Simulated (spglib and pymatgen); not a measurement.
# Y(Ni₂B)₆ structure problem

```
Y(Ni2B)6
1.0
    4.74599     2.74010     2.46529
   -4.74599     2.74010     2.46529
    0.00000    -5.48020     2.46529
Y Ni B
1 12 6
Direct
  0.00000   0.00000   0.00000
  0.86905   0.13095   0.50000
  0.13095   0.86905   0.50000
  0.50000   0.86905   0.13095
  0.50000   0.13095   0.86905
  0.13095   0.50000   0.86905
  0.86905   0.50000   0.13095
  0.81255   0.54645   0.54645
  0.18745   0.45355   0.45355
  0.54645   0.81255   0.54645
  0.45355   0.18745   0.45355
  0.54645   0.54645   0.81255
  0.45355   0.45355   0.18745
  0.33446   0.76613   0.76613
  0.66554   0.23387   0.23387
  0.76613   0.33446   0.76613
  0.23387   0.66554   0.23387
  0.76613   0.76613   0.33446
  0.23387   0.23387   0.66554
```

### Question
Compute the reciprocal basis b1, b2, b3 (a_i·b_j = 2π δ_ij).

### Answer
rows in 1/Å:
```
 0.6619   0.3822   0.8496
-0.6619   0.3822   0.8496
 0.0000  -0.7644   0.8496
```

Zone volume 1.290 Å⁻³.

### Question
Reduce the Γ-centred 4×4×4 Monkhorst–Pack mesh by symmetry and time reversal: how many points are left?

### Answer
13 of 64.

The structure is the DFT-relaxed one (GGA, GGA+U or r2SCAN) of Materials Project entry mp-1106267. Analysis: spglib and pymatgen, 0.01 Å.
